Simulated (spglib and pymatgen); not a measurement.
**LuHCl in R-3m**

Space group R-3m, hexagonal axes (No. 166); a = b = 3.625 Å, c = 27.524 Å, α = β = 90.00°, γ = 120.00°

```
atom  site  symmetry       x       y       z
----  ----  --------  ------  ------  ------
Lu      6c        3m  0.0000  0.0000  0.1198
H       6c        3m  0.0000  0.0000  0.1962
Cl      6c        3m  0.0000  0.0000  0.3925
```

Expand the sites to the full conventional cell.

18 atoms, in fractional coordinates:

```csv
atom,x,y,z
Lu,0.0000,0.0000,0.1198
Lu,0.0000,0.0000,0.8802
Lu,0.3333,0.6667,0.5469
Lu,0.3333,0.6667,0.7865
Lu,0.6667,0.3333,0.2135
Lu,0.6667,0.3333,0.4531
H,0.0000,0.0000,0.1962
H,0.0000,0.0000,0.8038
H,0.3333,0.6667,0.4705
H,0.3333,0.6667,0.8629
H,0.6667,0.3333,0.1371
H,0.6667,0.3333,0.5295
Cl,0.0000,0.0000,0.3925
Cl,0.0000,0.0000,0.6075
Cl,0.3333,0.6667,0.0592
Cl,0.3333,0.6667,0.2742
Cl,0.6667,0.3333,0.7258
Cl,0.6667,0.3333,0.9408
```

Coordinates from mp-23896 of the Materials Project (computed, not measured). (spglib and pymatgen; tolerance 0.01 Å.)
